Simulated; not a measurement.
# LiCuPO4: paramagnetic NMR shifts

How far does Cu shift the 7Li, 31P and 17O resonances of LiCuPO4 at 320 K?

Method: DFT, PBEsol+U, plane-wave PAW, default files (PAW set soft_2), collinear spin, scalar-relativistic.

## 1. Starting point

Symmetry: I-4, No. 82, tetragonal system. Conventional cell: a = 4.975 Å, b = 4.975 Å, c = 6.829 Å, α = 90.00°, β = 90.00°, γ = 90.00°. Nearest to Cu lie 4 O at 1.97 Å. P has 4 O at 1.56 Å nearest. O has 1 P at 1.56 Å and 1 Cu at 1.97 Å and 1 Li at 2.03 Å nearest. Nearest to Li lie 4 O at 2.03 Å. Farther neighbours and most contacts between anions are not listed.

The cell is a computed entry of the Materials Project; it need not be the form that is stable at ambient conditions. The run's cell holds 14 atoms, a multiple of the primitive cell, so that one ion can be reversed against another. The atoms were relaxed beforehand at this level of theory at fixed cell, with all moments parallel.

## 2. All moments parallel

The hyperfine field is read from the state with all Cu moments parallel, which stands for the saturated paramagnet. A Hubbard U holds the open shell closer to the ion than the plain functional does, which changes how much spin reaches the ligands.

The input, input.yaml:

```yaml
crystal:
  lattice:
    - [4.975064, 4.975064, -6.828632]
    - [-2.487532, 2.487532, 3.414316]
    - [2.487532, -2.487532, 3.414316]
  atoms:
    - { symbol: Cu, position: [0.0, 1.1291e-06, 1.1291e-06], spin: 1.0 }
    - { symbol: Cu, position: [0.5, 1.1291e-06, 1.1291e-06], spin: 1.0 }
    - { symbol: P, position: [0.25, 0.7499994254, 0.2499994254] }
    - { symbol: P, position: [0.75, 0.7499994254, 0.2499994254] }
    - { symbol: O, position: [0.0678863845, 0.7016880706, 0.1924018975] }
    - { symbol: O, position: [0.5678863845, 0.7016880706, 0.1924018975] }
    - { symbol: O, position: [0.2546450602, 0.8075972649, 0.9433721484] }
    - { symbol: O, position: [0.7546450602, 0.8075972649, 0.9433721484] }
    - { symbol: O, position: [0.2453549398, 0.434082028, 0.2983071445] }
    - { symbol: O, position: [0.7453549398, 0.434082028, 0.2983071445] }
    - { symbol: O, position: [0.4321136155, 0.0566291285, 0.5659153016] }
    - { symbol: O, position: [0.9321136155, 0.0566291285, 0.5659153016] }
    - { symbol: Li, position: [0.0, 0.5000029534, 0.5000029534] }
    - { symbol: Li, position: [0.5, 0.5000029534, 0.5000029534] }
magnetization:
  spin_polarized: true
kpoints:
  mp_grid: { grid: [5, 5, 5] }
scf:
  lower_state_search: "off"
  occupations: { method: fermi_dirac, width: 0.02 }
hamiltonian:
  xc: pbesol
  hubbard: [{ species: Cu, l: d, u_eff: 6 }]
output:
  efg:
    contact_densities: true
    quadrupole_moments_barn: { Cu: -0.22, O: -0.02558, Li: -0.0401 }
  forces: false
  write_density: true
  write_potential: true
  elf: true
  volumetric_format: npy
```

Started as:

```sh
$ dft run input.yaml --threads 4 --pin off --max-ram 8192MiB --backend cpu --events-out ev --progress --plain --runs-dir out
```

Numbers of over 12 decimals in the logs are rounded to 6 here.

The log of the run:

```text
[a pick of lines, long numbers rounded; other set-up, energy and force rows are left out]
Functional definition: PBEsol
Crystal: 14 atoms, lattice volume = 169.017 Å³
Basis set: ecut = 420 eV, 3315 PW (Γ)
Symmetry: 4 space group operations
Magnetic group: BNS 82.39 (UNI 699), of the structure as read, at distance tolerance 5.5e-5 Å
k-points: 39 of 125 (time reversal used)
Functional: x = pbesol(κ = 0.804, μ = 0.123457), c = pbesol(β = 0.046)
SCF iter   1: F=—  HF=-19559.892038 eV  |F-HF|=—  |Δ(HF+E_count)|=         —  Δρ=1.21e-1 (↑3.42e-2 ↓1.21e-1)  dr2=2.95e1  dr2_m=4.12e0  M=0.603 μB ∫|m|=0.630 μB  β_m=0.30  ethr=3.10e-3  ⟨swp⟩=6.9  Hψ=22774  notcnv=0  defer=53
preconditioner: auto → Kerker (q_TF=auto, 2.508 Å⁻¹)  [metal: Δε(μ)=0.002 eV  Ē_g=15.981 eV  σ=0.020 eV  W_gap=0.03  n_scr=36 (ndim 8)  ℏωp=25.9 eV  f_vac=0.076  D(μ)=22.32/eV (n_scr^D=334)]
SCF iter   2: F=—  HF=-19553.959162 eV  |F-HF|=—  |Δ(HF+E_count)|=    5.93e0  Δρ=5.30e-2 (↑2.68e-2 ↓5.30e-2)  dr2=7.34e0  dr2_m=1.31e0  M=1.292 μB ∫|m|=1.314 μB  β_m=0.30  ethr=3.10e-3  ⟨swp⟩=3.2  Hψ=10946  notcnv=0  defer=579
SCF iter   3: F=—  HF=-19552.458661 eV  |F-HF|=—  |Δ(HF+E_count)|=    1.50e0  Δρ=2.22e-2 (↑2.22e-2 ↓1.96e-2)  dr2=1.43e0  dr2_m=2.41e-1  M=1.750 μB ∫|m|=1.777 μB  β_m=0.30  ethr=3.10e-3  ⟨swp⟩=2.8  Hψ=8308  notcnv=0  defer=563
SCF iter   4: F=—  HF=-19552.822080 eV  |F-HF|=—  |Δ(HF+E_count)|=   3.63e-1  Δρ=1.47e-2 (↑6.75e-3 ↓1.47e-2)  dr2=3.17e-1  dr2_m=1.14e-1  M=1.917 μB ∫|m|=1.950 μB  β_m=1.00  ethr=1.40e-3  ⟨swp⟩=3.4  Hψ=10420  notcnv=0  defer=550
SCF iter   5: F=—  HF=-19553.007681 eV  |F-HF|=—  |Δ(HF+E_count)|=   1.86e-1  Δρ=2.73e-2 (↑5.06e-3 ↓2.73e-2)  dr2=1.08e0  dr2_m=2.23e-1  M=2.000 μB ∫|m|=2.097 μB  β_m=1.00  ethr=3.11e-4  ⟨swp⟩=3.5  Hψ=10218  notcnv=0  defer=550
SCF iter   6: F=—  HF=-19553.297092 eV  |F-HF|=—  |Δ(HF+E_count)|=   2.89e-1  Δρ=1.64e-2 (↑8.53e-3 ↓1.64e-2)  dr2=9.12e-1  dr2_m=2.49e-2  M=2.000 μB ∫|m|=2.100 μB  β_m=1.00  ethr=3.11e-4  ⟨swp⟩=2.3  Hψ=8965  notcnv=0  defer=565
SCF iter   7: F=—  HF=-19553.392001 eV  |F-HF|=—  |Δ(HF+E_count)|=   9.49e-2  Δρ=8.43e-3 (↑6.37e-3 ↓8.43e-3)  dr2=3.79e-1  dr2_m=1.80e-3  M=2.000 μB ∫|m|=2.094 μB  β_m=0.30  ethr=3.11e-4  ⟨swp⟩=3.2  Hψ=7257  notcnv=0  defer=585
SCF iter   8: F=—  HF=-19553.493525 eV  |F-HF|=—  |Δ(HF+E_count)|=   1.02e-1  Δρ=3.74e-3 (↑2.56e-3 ↓3.74e-3)  dr2=1.13e-1  dr2_m=1.20e-3  M=2.000 μB ∫|m|=2.092 μB  β_m=0.49  ethr=3.11e-4  ⟨swp⟩=2.4  Hψ=8163  notcnv=0  defer=671
SCF iter   9: F=—  HF=-19553.680286 eV  |F-HF|=—  |Δ(HF+E_count)|=   1.87e-1  Δρ=1.05e-2 (↑1.69e-3 ↓1.05e-2)  dr2=2.63e-1  dr2_m=3.27e-2  M=2.000 μB ∫|m|=2.099 μB  β_m=0.37  ethr=1.10e-4  ⟨swp⟩=3.0  Hψ=7507  notcnv=0  defer=697
SCF iter  10: F=—  HF=-19553.693944 eV  |F-HF|=—  |Δ(HF+E_count)|=   1.37e-2  Δρ=4.27e-3 (↑2.40e-3 ↓4.27e-3)  dr2=5.00e-2  dr2_m=1.32e-2  M=2.000 μB ∫|m|=2.092 μB  β_m=0.68  ethr=1.10e-4  ⟨swp⟩=3.1  Hψ=9351  notcnv=0  defer=697
SCF iter  11: F=—  HF=-19553.680566 eV  |F-HF|=—  |Δ(HF+E_count)|=   1.34e-2  Δρ=1.26e-3 (↑6.37e-4 ↓1.26e-3)  dr2=4.79e-3  dr2_m=4.76e-4  M=2.000 μB ∫|m|=2.082 μB  β_m=0.84  ethr=4.90e-5  ⟨swp⟩=3.0  Hψ=8365  notcnv=0  defer=720
SCF iter  12: F=—  HF=-19553.682188 eV  |F-HF|=—  |Δ(HF+E_count)|=   1.62e-3  Δρ=1.11e-3 (↑3.88e-4 ↓1.11e-3)  dr2=2.40e-3  dr2_m=3.37e-4  M=2.000 μB ∫|m|=2.081 μB  β_m=0.92  ethr=4.70e-6  ⟨swp⟩=2.0  Hψ=7302  notcnv=0  defer=720
SCF iter  13: F=—  HF=-19553.682645 eV  |F-HF|=—  |Δ(HF+E_count)|=   4.57e-4  Δρ=3.14e-4 (↑2.81e-4 ↓3.14e-4)  dr2=4.88e-4  dr2_m=2.08e-5  M=2.000 μB ∫|m|=2.082 μB  β_m=0.83  ethr=2.35e-6  ⟨swp⟩=2.0  Hψ=7931  notcnv=0  defer=720
SCF iter  14: F=—  HF=-19553.682653 eV  |F-HF|=—  |Δ(HF+E_count)|=   7.93e-6  Δρ=1.86e-4 (↑7.10e-5 ↓1.86e-4)  dr2=1.05e-4  dr2_m=9.09e-6  M=2.000 μB ∫|m|=2.082 μB  β_m=0.92  ethr=4.79e-7  ⟨swp⟩=2.0  Hψ=7009  notcnv=0  defer=720
SCF iter  15: F=—  HF=-19553.682772 eV  |F-HF|=—  |Δ(HF+E_count)|=   1.19e-4  Δρ=6.34e-5 (↑2.88e-5 ↓6.34e-5)  dr2=5.98e-6  dr2_m=2.06e-6  M=2.000 μB ∫|m|=2.082 μB  β_m=0.96  ethr=1.03e-7  ⟨swp⟩=2.0  Hψ=8002  notcnv=0  defer=720
SCF iter  16: F=—  HF=-19553.682938 eV  |F-HF|=—  |Δ(HF+E_count)|=   1.66e-4  Δρ=4.00e-5 (↑2.06e-5 ↓4.00e-5)  dr2=4.83e-6  dr2_m=3.52e-7  M=2.000 μB ∫|m|=2.082 μB  β_m=0.98  ethr=5.87e-9  ⟨swp⟩=3.0  Hψ=8271  notcnv=0  defer=720
SCF iter  17: F=—  HF=-19553.682947 eV  |F-HF|=—  |Δ(HF+E_count)|=   8.73e-6  Δρ=3.44e-5 (↑2.76e-5 ↓3.44e-5)  dr2=4.27e-6  dr2_m=1.37e-7  M=2.000 μB ∫|m|=2.082 μB  β_m=0.95  ethr=4.73e-9  ⟨swp⟩=2.3  Hψ=7776  notcnv=0  defer=720
SCF iter  18: F=—  HF=-19553.682951 eV  |F-HF|=—  |Δ(HF+E_count)|=   3.77e-6  Δρ=3.45e-5 (↑6.44e-6 ↓3.45e-5)  dr2=2.22e-6  dr2_m=3.85e-7  M=2.000 μB ∫|m|=2.082 μB  β_m=0.98  ethr=4.18e-9  ⟨swp⟩=2.0  Hψ=7465  notcnv=0  defer=720
SCF iter  19: F=—  HF=-19553.682952 eV  |F-HF|=—  |Δ(HF+E_count)|=   6.80e-7  Δρ=7.95e-6 (↑2.67e-6 ↓7.95e-6)  dr2=1.51e-7  dr2_m=2.33e-8  M=2.000 μB ∫|m|=2.082 μB  β_m=0.99  ethr=2.18e-9  ⟨swp⟩=2.0  Hψ=7090  notcnv=0  defer=720
SCF iter  20: F=-19553.682952 eV  HF=-19553.682952 eV  |F-HF|=1.39e-8  |Δ(HF+E_count)|=   9.54e-8  Δρ=2.63e-6 (↑2.58e-6 ↓2.63e-6)  dr2=5.26e-8  dr2_m=2.27e-10  M=2.000 μB ∫|m|=2.082 μB  ethr=9.80e-11  ⟨swp⟩=13.1  Hψ=21765  notcnv=0
SCF 1 converged in 20 iterations: F = -19553.682952 eV  dr2 = 5.26e-8
SCF converged after 20 iterations
Magnetization: 2.0000 μB (52.0000 up, 50.0000 down)
Absolute magnetization: 2.0520 μB (∫|ρ↑−ρ↓|, with the PAW one-centre terms)
Per-site moments (μB) at R_I (Å): [(0.685974, 0.813477), (0.685974, 0.813477), (0.00113315, 0.641794), (0.00113315, 0.641794), (0.054922, 0.641796), (0.054922, 0.641796), (0.054921, 0.641794), (0.054921, 0.641794), (0.054921, 0.641794), (0.054921, 0.641794), (0.054922, 0.641796), (0.054922, 0.641796), (0.000733042, 0.837178), (0.000733042, 0.837178)]
Free energy (F): -19553.682952 eV
Fermi energy:    4.341945 eV
--- PAW observables at the nuclei: V_zz in 10²¹ V/m², potentials from the cell's mean, atoms counted from 1 ---
  atom   1  Cu V_zz =   -21.272513   η = 0.0001   by run symmetry: allowed   C_q = +113.1608 MHz
            electrostatic potential = -3749.981201 V   contact ρ = 147241.228250 e/Å³   contact ρ_s (e/Å³): all electrons -1.259091, valence +0.990635
  atom   2  Cu V_zz =   -21.272513   η = 0.0001   by run symmetry: allowed   C_q = +113.1608 MHz
            electrostatic potential = -3749.981201 V   contact ρ = 147241.228250 e/Å³   contact ρ_s (e/Å³): all electrons -1.259091, valence +0.990635
  atom   3  P  V_zz =    -0.608696   η = 0.0004   by run symmetry: allowed
            electrostatic potential = -1488.387615 V   contact ρ = 15950.551221 e/Å³   contact ρ_s (e/Å³): all electrons -0.019275, valence -0.018244
  atom   4  P  V_zz =    -0.608696   η = 0.0004   by run symmetry: allowed
            electrostatic potential = -1488.387615 V   contact ρ = 15950.551221 e/Å³   contact ρ_s (e/Å³): all electrons -0.019275, valence -0.018244
  atom   5  O  V_zz =    +8.280584   η = 0.7120   by run symmetry: allowed   C_q = -5.1217 MHz
            electrostatic potential = -619.123843 V   contact ρ = 2142.890543 e/Å³   contact ρ_s (e/Å³): all electrons +0.236104, valence +0.345419
  atom   6  O  V_zz =    +8.280584   η = 0.7120   by run symmetry: allowed   C_q = -5.1217 MHz
            electrostatic potential = -619.123843 V   contact ρ = 2142.890543 e/Å³   contact ρ_s (e/Å³): all electrons +0.236104, valence +0.345419
  atom   7  O  V_zz =    +8.280909   η = 0.7118   by run symmetry: allowed   C_q = -5.1219 MHz
            electrostatic potential = -619.123872 V   contact ρ = 2142.890383 e/Å³   contact ρ_s (e/Å³): all electrons +0.236115, valence +0.345428
  atom   8  O  V_zz =    +8.280909   η = 0.7118   by run symmetry: allowed   C_q = -5.1219 MHz
            electrostatic potential = -619.123872 V   contact ρ = 2142.890383 e/Å³   contact ρ_s (e/Å³): all electrons +0.236115, valence +0.345428
  atom   9  O  V_zz =    +8.280909   η = 0.7118   by run symmetry: allowed   C_q = -5.1219 MHz
            electrostatic potential = -619.123872 V   contact ρ = 2142.890383 e/Å³   contact ρ_s (e/Å³): all electrons +0.236115, valence +0.345428
  atom  10  O  V_zz =    +8.280909   η = 0.7118   by run symmetry: allowed   C_q = -5.1219 MHz
            electrostatic potential = -619.123872 V   contact ρ = 2142.890383 e/Å³   contact ρ_s (e/Å³): all electrons +0.236115, valence +0.345428
  atom  11  O  V_zz =    +8.280584   η = 0.7120   by run symmetry: allowed   C_q = -5.1217 MHz
            electrostatic potential = -619.123843 V   contact ρ = 2142.890543 e/Å³   contact ρ_s (e/Å³): all electrons +0.236104, valence +0.345419
  atom  12  O  V_zz =    +8.280584   η = 0.7120   by run symmetry: allowed   C_q = -5.1217 MHz
            electrostatic potential = -619.123843 V   contact ρ = 2142.890543 e/Å³   contact ρ_s (e/Å³): all electrons +0.236104, valence +0.345419
  atom  13  Li V_zz =    +0.176015   η = 0.0002   by run symmetry: allowed   C_q = -0.1707 MHz
            electrostatic potential = -167.679067 V   contact ρ = 92.948132 e/Å³   contact ρ_s (e/Å³): all electrons +0.001610, valence +0.001623
  atom  14  Li V_zz =    +0.176015   η = 0.0002   by run symmetry: allowed   C_q = -0.1707 MHz
            electrostatic potential = -167.679067 V   contact ρ = 92.948132 e/Å³   contact ρ_s (e/Å³): all electrons +0.001610, valence +0.001623
--- Band table (eV; the first three rows and the last of 78) ---
  k-point 0 ↑: bands = ["-107.9317", "-107.9317", "-65.9111", "-65.9111", "-65.9110", "-65.9110", "-64.4667", "-64.4667", "-38.2892", "-38.2889", "-16.5250", "-16.3582", "-14.0295", "-13.9290", "-13.8821", "-13.8820", "-13.8627", "-13.7580", "-4.0156", "-3.7244", "-3.0724", "-2.9293", "-2.5021", "-2.0315", "-1.9855", "-1.9854", "-1.7970", "-1.5550", "-1.1917", "-0.8597", "-0.8597", "-0.7245", "-0.5410", "-0.2586", "0 [...]
  k-point 1 ↑: bands = ["-107.9317", "-107.9317", "-65.9111", "-65.9111", "-65.9110", "-65.9110", "-64.4666", "-64.4666", "-38.2890", "-38.2888", "-16.4799", "-16.3694", "-14.0060", "-13.9396", "-13.9237", "-13.8947", "-13.8580", "-13.7874", "-4.0374", "-3.8313", "-3.0005", "-2.8688", "-2.3706", "-2.1035", "-1.9556", "-1.8441", "-1.7649", "-1.5191", "-1.0782", "-0.9202", "-0.9040", "-0.5982", "-0.5414", "-0.1824", "- [...]
  k-point 2 ↑: bands = ["-107.9317", "-107.9317", "-65.9111", "-65.9111", "-65.9110", "-65.9110", "-64.4666", "-64.4666", "-38.2888", "-38.2888", "-16.4024", "-16.3859", "-14.0260", "-14.0158", "-13.9196", "-13.9118", "-13.8296", "-13.8183", "-4.0304", "-3.9975", "-2.8790", "-2.8530", "-2.1511", "-2.1302", "-1.8704", "-1.8413", "-1.6137", "-1.5648", "-0.8673", "-0.8540", "-0.7425", "-0.6617", "-0.3759", "-0.2824", "- [...]
  k-point 38 ↓: bands = ["-107.0317", "-107.0317", "-64.7756", "-64.7756", "-64.7756", "-64.7756", "-64.1227", "-64.1227", "-38.2880", "-38.2880", "-16.3586", "-16.2744", "-13.9010", "-13.7960", "-13.7959", "-13.7798", "-13.7579", "-13.6915", "-3.8872", "-3.6045", "-2.2331", "-1.8547", "-1.8337", "-1.7378", "-1.7378", "-1.6393", "-0.6475", "-0.5990", "-0.3641", "-0.3578", "-0.3578", "-0.3297", "-0.2299", "0.1232", "0 [...]
Occupation matrices written to <dir>
```

It took 74 s on 4 threads of Intel Xeon Platinum 8375C at 2.90GHz (Ice Lake), shared host; peak memory 1.1 GiB.

The cell holds 2.00 μB on 2 Cu, so S = 0.50. The contact field is B = (2μ₀/3) μB ρ_s, 7.769 T for 1 e/Å³, and A_iso = γB/(2πS) sums over all ions. The valence part leaves out the polarisation of the shells that the files keep in the core (H has none; for Li and Na most or all inner electrons count as valence):

```tsv
site	atom	atoms in cell	links to Cu	field (T)	valence part (T)	A_iso (MHz)
Li	13	2	4 Cu through links of 123° (4)	0.0125	0.0126	0.414
P	3	2	4 Cu through links of 117° (4)	-0.150	-0.142	-5.17
O	5	8	bonded to 1 Cu at 1.97 Å	1.83	2.68	-21.2
```

Spin density in the ac plane at fractional y = 0.702, with atoms of P and O within 0.2 Å of it.

Ten even steps from '_' (-0.14 × 1e-2 e/Å³) to '@' (8.39 × 1e-2 e/Å³), each cell a mean:
```
________....::++::__________________....::++::__________
________..::====____________________..::====____________
__________......______________________......____________
________________________________________________________
________________________________________________________
________________________________________________________
________________________________________________________
________________________________________________________
________________________________________________________
__..::..______________________..::..____________________
..**%%--..__________________..**%%--..__________________
--@@%%..____________________--@@%%..____________________
::==::______________________::==::______________________
..____________....__________..____________....__________
```
Columns run along a (9.8 Å), rows up along c (4.9 Å). Atoms in or near the plane, at fractional coordinates: P at (0.25, 0.25), P at (0.75, 0.25), O at (0.07, 0.19), O at (0.57, 0.19).

(Part 1 of 2 ends here.)

[Logs are printed without paths, hosts, clocks, repeated set-up lines and the standing remarks that a program may print on its own settings, such as how far it seeks lower states.]

[Hosts, paths, dates, database ids (printed as entryN), source tags and the programs' standing remarks are cut or masked in the printed files.]
